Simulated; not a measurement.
**By hand: energy of one form of TaSe2 over another**

This concerns the energy of one form of TaSe2 over another. The value is E(A) − E(B), in meV per atom.

A: TaSe2 (R3m), 3 atoms in the cell; this is a structure built by hand that this text hasn't matched to a measured one; metallic (partly filled levels) with PBE.
```xyz
3
Lattice="-1.7115 2.9644 0.0000 -3.4230 0.0000 0.0000 -1.7115 0.9881 6.2700" Properties=species:S:1:pos:R:3 pbc="T T T"
Ta    -3.4230     3.9525     6.2716
Se    -1.7115     0.9881     1.6798
Se    -3.4230     1.9763     4.5880
```

B: TaSe2 (P6₃/mmc), 6 atoms in the cell; this is a cell whose start was taken from, or built on, an entry of a structure database, and that this text hasn't matched to a measured one; metallic (partly filled levels) with PBE.
```xyz
6
Lattice="3.4253 0.0000 0.0000 -1.7126 2.9664 0.0000 0.0000 0.0000 12.3643" Properties=species:S:1:pos:R:3 pbc="T T T"
Ta     0.0000     0.0000     3.0911
Ta     0.0000     0.0000     9.2733
Se     0.0000     1.9776     1.4127
Se     1.7126     0.9888     7.5949
Se     0.0000     1.9776     4.7695
Se     1.7126     0.9888    10.9517
```

Setting: static, neutral cells (PAW) whose structures rest at the PBE+D3(BJ) level. The program runs with its PAW set soft_1. Other levels take these structures. The lattices are those relaxed with PBE+D3(BJ), so at other levels the solids can be strained. A dispersion term (D3(BJ), or D4 for r2SCAN) was computed beside these levels and is taken off wherever the name lacks it. Space groups of crystals are read within 0.01 Å. Spin-orbit coupling is left out.

Total energies of the cells in eV, at zero smearing width. They compare only within one column; the weights balance every element.

```csv
cell,atoms,weight,PBE
A: TaSe2 (R3m),3,+2,-20873.79730
B: TaSe2 (P6₃/mmc),6,−1,-41747.57479
```

PBE: 2 × (-20873.79730) − (-41747.57479) = -0.020 eV; dividing by 6 atoms gives -3 meV/atom.
